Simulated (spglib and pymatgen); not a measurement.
Space group I4/mmm (No. 139); a = 4.211 Å, b = 4.211 Å, c = 21.947 Å, α = 90.00°, β = 90.00°, γ = 90.00°

```json
[
 {"atom": "Ba", "site": "2a", "symmetry": "4/mmm", "x": "0.0000", "y": "0.0000", "z": "0.0000"},
 {"atom": "Ba", "site": "4e", "symmetry": "4mm", "x": "0.0000", "y": "0.0000", "z": "0.1859"},
 {"atom": "Zr", "site": "4e", "symmetry": "4mm", "x": "0.0000", "y": "0.0000", "z": "0.4030"},
 {"atom": "O", "site": "8g", "symmetry": "2mm.", "x": "0.0000", "y": "0.5000", "z": "0.0961"},
 {"atom": "O", "site": "2b", "symmetry": "4/mmm", "x": "0.0000", "y": "0.0000", "z": "0.5000"},
 {"atom": "O", "site": "4e", "symmetry": "4mm", "x": "0.0000", "y": "0.0000", "z": "0.3075"}
]
```

How many optical modes are there at Γ, of which symmetry, and which show in IR and Raman spectra?

Point group 4/mmm, 12 atoms in the primitive cell, 36 modes. Γ = 4A1g + B1g + 5Eg + 6A2u + B2u + 7Eu. Acoustic: A2u + Eu. IR active: 5A2u + 6Eu. Raman active: 4A1g + B1g + 5Eg. Silent: B2u. (Labels as in phonopy's character tables, standard setting.)

Coordinates from mp-755895 of the Materials Project (computed, not measured). (spglib and pymatgen; tolerance 0.01 Å.)
